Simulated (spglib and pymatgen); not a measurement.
# HfGeS in P4/nmm

Space group P4/nmm, origin choice 1 (No. 129); a = 3.6130 Å, b = 3.6130 Å, c = 7.9338 Å, α = 90.00°, β = 90.00°, γ = 90.00°

```csv
atom,site,symmetry,x,y,z
Hf,2c,4mm,0.5000,0.0000,0.2738
Ge,2a,-4m2,0.0000,0.0000,0.0000
S,2c,4mm,0.0000,0.5000,0.3799
```

### Question
Generate every atomic position in the conventional cell.

### Answer
6 atoms, in fractional coordinates:

| atom | x | y | z |
|---|---|---|---|
| Hf | 0.0000 | 0.5000 | 0.7262 |
| Hf | 0.5000 | 0.0000 | 0.2738 |
| Ge | 0.0000 | 0.0000 | 0.0000 |
| Ge | 0.5000 | 0.5000 | 0.0000 |
| S | 0.0000 | 0.5000 | 0.3799 |
| S | 0.5000 | 0.0000 | 0.6201 |

Coordinates from mp-7918 of the Materials Project (computed, not measured). By spglib and pymatgen, symprec 0.01 Å.
